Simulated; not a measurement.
Unnamed-code run on I (Cm, 4 atoms in the cell): self-consistent single point.

Method of the run: PBE (plane waves, PAW; the unnamed code).

The change in words: lattice scaled by 0.98; kpoints.mp_grid.grid: 6 6 3 → 7 7 3. Reference geometry:
```
CELL_PARAMETERS angstrom
      2.40218    -3.64590     0.00000
      2.40218     3.64590     0.00000
      0.00000     0.00000     9.81937
ATOMIC_POSITIONS crystal
  I  0.84600 0.84600 0.88809
  I  0.65400 0.65400 0.38300
  I  0.34600 0.34600 0.61700
  I  0.15400 0.15400 0.11700
```

Reference input (self-consistent single point, DFT, PBE, plane waves, default PAW files): basis.ecutwfc = 420 eV; kpoints.mp_grid.grid = 6 6 3; hamiltonian.xc = pbe; hamiltonian.pseudopotentials = {kind: paw} (the program's default PAW files); scf.occupations.method = fermi_dirac; scf.occupations.width = 0.02 eV. This run's input differs from it in these lines:

Input for the unnamed code:
```diff
@@ -3,10 +3,10 @@
   lattice:
-    - [2.402185, -3.645905, 0.000000]
-    - [2.402185, 3.645905, 0.000000]
-    - [0.000000, 0.000000, 9.819370]
+    - [2.354141, -3.572987, 0.000000]
+    - [2.354141, 3.572987, 0.000000]
+    - [0.000000, 0.000000, 9.622983]
   atoms:
-    - { symbol: I, position_ang: [4.064497, 0.000000, 8.720504] }
-    - { symbol: I, position_ang: [3.142058, -0.000000, 3.760819] }
-    - { symbol: I, position_ang: [1.662312, 0.000000, 6.058551] }
-    - { symbol: I, position_ang: [0.739873, 0.000000, 1.148866] }
+    - { symbol: I, position_ang: [3.983207, -0.000000, 8.546094] }
+    - { symbol: I, position_ang: [3.079216, -0.000000, 3.685602] }
+    - { symbol: I, position_ang: [1.629066, 0.000000, 5.937381] }
+    - { symbol: I, position_ang: [0.725075, -0.000000, 1.125889] }
 basis:
@@ -14,3 +14,3 @@
 kpoints:
-  mp_grid: { grid: [6, 6, 3] }
+  mp_grid: { grid: [7, 7, 3] }
 hamiltonian:
```

The program printed (abridged):

```
SCF iter   1: F=—  HF=-30051.340081 eV  |F-HF|=—  |Δ(HF+E_count)|=         —  Δρ=1.26e-3  dr2=1.94e-3  ethr=1.77e-3  ⟨swp⟩=9.8  Hψ=8959  notcnv=0  defer=2
all-band conjugate gradients solve this SCF's bands
preconditioner: auto → Resta (q_TF=auto, 2.361 Å⁻¹)
SCF iter   2: F=—  HF=-30051.341289 eV  |F-HF|=—  |Δ(HF+E_count)|=   1.21e-3  Δρ=7.00e-4  dr2=8.05e-4  ethr=2.85e-6  ⟨swp⟩=3.0  Hψ=4226  notcnv=0  defer=87
   [... lines left out ...]
SCF iter   4: F=—  HF=-30051.341594 eV  |F-HF|=—  |Δ(HF+E_count)|=   1.33e-4  Δρ=7.03e-5  dr2=6.20e-6  ethr=2.34e-7  ⟨swp⟩=2.0  Hψ=2332  notcnv=0  defer=87
SCF iter   5: F=—  HF=-30051.341591 eV  |F-HF|=—  |Δ(HF+E_count)|=   3.73e-6  Δρ=3.25e-5  dr2=2.72e-6  ethr=9.11e-9  ⟨swp⟩=2.0  Hψ=3212  notcnv=0  defer=87
SCF iter   6: F=—  HF=-30051.341591 eV  |F-HF|=—  |Δ(HF+E_count)|=   2.64e-7  Δρ=1.12e-5  dr2=4.99e-7  ethr=4.00e-9  ⟨swp⟩=2.7  Hψ=3013  notcnv=0  defer=87
SCF iter   7: F=-30051.341591 eV  HF=-30051.341591 eV  |F-HF|=1.55e-8  |Δ(HF+E_count)|=   5.43e-8  Δρ=3.51e-6  dr2=3.45e-8  ethr=1.47e-10  ⟨swp⟩=13.2  Hψ=8171  notcnv=0
SCF 1 converged in 7 iterations: F = -30051.341591 eV  dr2 = 3.45e-8
Free energy (F): -30051.341591 eV
Internal energy: -30051.341591 eV  (E = F + TS)
E sigma→0 (E₀):  -30051.341591 eV
Fermi energy:    6.161527 eV
--- Forces (eV/Å), atoms counted from 1 ---
  atom   1  I     -0.66131676     0.00000000    -1.18138814
  atom   2  I      0.43590151     0.00000000    -0.73630730
  atom   3  I     -0.43479805     0.00000000     0.77525841
  atom   4  I      0.66019376     0.00000000     1.14243983
--- Stress (GPa, compression-positive) ---
        2.498225       0.000000       0.570760
        0.000000       1.687639       0.000000
        0.570760       0.000000       4.568587
  P = ⅓ Tr σ = 2.9182 GPa (29.182 kbar)
  The stress holds the Pulay correction. Without it, at fixed plane waves, as pw.x and ABINIT print it: P = 2.9009 GPa
```

The run converged in 7 iterations. Against the reference run the free energy goes up by 30.9 meV/atom, the pressure goes from 1.10 to 2.92 GPa, the largest force goes from 0.783 to 1.354 eV/Å and the gap on the mesh goes from 1.247 to 1.364 eV.

The starting cell has typed, rounded lattice constants, without a prior relaxation at this level. Its lattice was rescaled by up to half a per cent. One atom was moved a little off its site on purpose. For this run, on top of that: lattice scaled by 0.98. Spin-orbit coupling is off. Forces in this geometry exceed 1 eV/Å. The unnamed code's pressure includes its estimate of the finite-basis (Pulay) stress. Another mesh or the band path of this cell gives a smaller gap, so this value is not converged in the mesh.
